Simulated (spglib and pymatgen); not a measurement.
**Fe3Mo3C structure problem**

Space group Fd-3m, origin choice 1 (No. 227); a = b = c = 11.065 Å, α = β = γ = 90.00°

| atom | site | symmetry | x | y | z |
|---|---|---|---|---|---|
| Fe | 16c | .-3m | 0.1250 | 0.1250 | 0.1250 |
| Fe | 32e | .3m | 0.3267 | 0.3267 | 0.3267 |
| Mo | 48f | 2.mm | 0.0000 | 0.0000 | 0.2970 |
| C | 16d | .-3m | 0.6250 | 0.6250 | 0.6250 |

Question: Which lines does a powder of this crystal give with Cu Kα1 radiation (λ = 1.54056 Å)?

Answer: Simulated powder pattern, Cu Kα1, λ = 1.54056 Å (kinematic, ideal powder, no thermal factors, no anomalous dispersion; the 30 strongest lines at most, above 1 %, up to 2θ = 90°):

```csv
2θ (°),d (Å),I/Imax (%),hkl
13.85,6.388,2.0,(111)
22.71,3.912,3.4,(220)
26.70,3.336,1.6,(311)
32.34,2.766,15,(400)
35.33,2.538,17,(331)
39.88,2.259,43,(422)
42.41,2.129,100,(511)+(333)
46.38,1.956,46,(440)
49.38,1.844,8.4,(442)
54.32,1.687,1.5,(533)
55.00,1.668,6.2,(622)
59.62,1.549,8.4,(551)+(711)
64.65,1.441,7.4,(731)+(553)
67.69,1.383,1.2,(800)
69.48,1.352,12,(733)
72.41,1.304,35,(822)+(660)
74.15,1.278,9.4,(555)+(751)
74.73,1.269,1.1,(662)
78.72,1.215,5.4,(753)+(911)
79.29,1.207,1.7,(842)
83.22,1.160,1.7,(931)
87.68,1.112,17,(771)+(933)
```

The structure is the DFT-relaxed one (GGA, GGA+U or r2SCAN) of Materials Project entry mp-1193060. Worked out with spglib and pymatgen to 0.01 Å.
